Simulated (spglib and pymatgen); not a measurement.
Space group P6₃/mmc (No. 194); a = 5.440 Å, b = 5.440 Å, c = 8.585 Å, α = 90.00°, β = 90.00°, γ = 120.00°

```
atom  site  symmetry       x       y       z
----  ----  --------  ------  ------  ------
Mg      4f       3m.  0.3333  0.6667  0.0635
Al      2a      -3m.  0.0000  0.0000  0.0000
Al      6h       mm2  0.3427  0.1713  0.2500
```

Task: Do the factor-group analysis of the Γ-point phonons.

Result: Point group 6/mmm, 12 atoms in the primitive cell, 36 modes. Γ = 2A1g + A2g + 2B1g + 2E1g + 3E2g + 3A2u + B1u + 3B2u + 4E1u + 3E2u. Acoustic: A2u + E1u. IR active: 2A2u + 3E1u. Raman active: 2A1g + 2E1g + 3E2g. Silent: A2g + 2B1g + B1u + 3B2u + 3E2u. (Labels as in phonopy's character tables, standard setting.)

Structure: Materials Project mp-1094116, relaxed with DFT. Worked out with spglib and pymatgen to 0.01 Å.
